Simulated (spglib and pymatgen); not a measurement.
PrFeSi in P4/nmm

```cif
data_Fe2Pr2Si2
_chemical_formula_sum 'Pr2 Fe2 Si2'
_space_group_name_H-M_alt 'P4/nmm :1'
_space_group_IT_number 129
_space_group_name_Hall 'P 4ab 2ab -1ab'
_cell_length_a 4.05754
_cell_length_b 4.05754
_cell_length_c 7.08388
_cell_angle_alpha 90.000
_cell_angle_beta 90.000
_cell_angle_gamma 90.000
loop_
_space_group_symop_operation_xyz
  'x, y, z'
  '-y+1/2, x+1/2, z'
  '-x, -y, z'
  'y+1/2, -x+1/2, z'
  'x+1/2, -y+1/2, -z'
  '-y, -x, -z'
  '-x+1/2, y+1/2, -z'
  'y, x, -z'
  '-x+1/2, -y+1/2, -z'
  'y, -x, -z'
  'x+1/2, y+1/2, -z'
  '-y, x, -z'
  '-x, y, z'
  'y+1/2, x+1/2, z'
  'x, -y, z'
  '-y+1/2, -x+1/2, z'
loop_
_atom_site_label
_atom_site_type_symbol
_atom_site_symmetry_multiplicity
_atom_site_Wyckoff_symbol
_atom_site_fract_x
_atom_site_fract_y
_atom_site_fract_z
_atom_site_occupancy
Pr1 Pr 2 c 0.00000 0.50000 0.30950 1
Fe1 Fe 2 a 0.00000 0.00000 0.00000 1
Si1 Si 2 c 0.50000 0.00000 0.15432 1
```

Problem. Do the factor-group analysis of the Γ-point phonons.

Solution. Point group 4/mmm, 6 atoms in the primitive cell, 18 modes. Γ = 2A1g + B1g + 3Eg + 3A2u + 3Eu. Acoustic: A2u + Eu. IR active: 2A2u + 2Eu. Raman active: 2A1g + B1g + 3Eg. Silent: none. (Labels as in phonopy's character tables, standard setting.)

The structure is the DFT-relaxed one (GGA, GGA+U or r2SCAN) of Materials Project entry mp-1018895. (spglib and pymatgen; tolerance 0.01 Å.)
